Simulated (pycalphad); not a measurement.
Source of the numbers: pycalphad with the COST 507 light-alloy database (1999); pressure 1 atm. The data set is of 1999 and partly superseded. Diffusion is slow at the low end, where real alloys seldom reach equilibrium.

**Al-88.6Ti (at.%): equilibrium cooling sequence**

| T (K) | phases above | phases below |
|---|---|---|
| 1977.9 | LIQUID | BCC_A2 + LIQUID |
| 1975.1 | BCC_A2 + LIQUID | BCC_A2 |
| 1302.2 | BCC_A2 | BCC_A2 + HCP_A3 |
| 1280.0 | BCC_A2 + HCP_A3 | HCP_A3 |
| 798.8 | HCP_A3 | ALM_D019 + HCP_A3 |

Changes were sought between steps of 100 K, so a narrower field can be missed.

Database names, with the compositions (at.%) that they take in these runs: ALM_D019: Ti 77 Al 22. BCC_A2 is bcc; HCP_A3 is hcp.
